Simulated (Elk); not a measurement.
## Several settings converged on Sn (R-3m, 2 atoms in the cell)

```yaml
crystal:
  lattice:
    - [0.00000, 3.25423, 3.25423]
    - [3.25423, 0.00000, 3.25423]
    - [3.25423, 3.25423, 0.00000]
  atoms:
    - { symbol: Sn, position: [0.00443, 0.00443, 0.00443] }
    - { symbol: Sn, position: [0.25000, 0.25000, 0.25000] }
```

Base method: PBE, all-electron FP-LAPW, Elk's shipped species files, LAPW+lo basis (Elk).

Base settings: xctype = 20; rgkmax = 7.5; swidth = 0.000734986 Ha; ngridk = 3 3 3; gmaxvr = 16 1/bohr; nxoapwlo = 1; maxscl = 100.

**The setting gmaxvr**

The mesh stays at the base's, so the ladder's end is converged at best in this setting alone.

| gmaxvr | free energy less the last step's (meV/atom) |
|---|---|
| 8 1/bohr | 1.83 |
| 10 1/bohr | 1.48 |
| 12 1/bohr | 1.02 |
| 14 1/bohr | 0.85 |
| 16 1/bohr | 0.69 |
| 20 1/bohr | 0.30 |
| 24 1/bohr | 0.00 |

Coarsest gmaxvr that holds the free energy within 0.5 meV/atom: not settled: the last two steps still differ by 0.30 meV/atom, over half the tolerance, so the ladder does not show it.

**The setting lmaxo**

The mesh stays at the base's, so the ladder's end is converged at best in this setting alone.

| lmaxo | free energy less the last step's (meV/atom) |
|---|---|
| 3 | 32.17 |
| 4 | 3.79 |
| 5 | 0.40 |
| 7 | -0.29 |
| 8 | 0.00 |

Coarsest lmaxo that holds the free energy within 2 meV/atom of the last step, with all finer ones: 5; the step before is off by 3.8 meV/atom.

On the base run: the starting cell has typed, rounded lattice constants, without a prior relaxation at this level. Its lattice was rescaled by up to half a per cent. One atom was moved a little off its site on purpose. Values depend on the basis (sphere radii, cutoffs, local orbitals), which need not be converged. Without a gap this mesh is coarse (it stands for a supercell whose shortest vector is 14 Å).
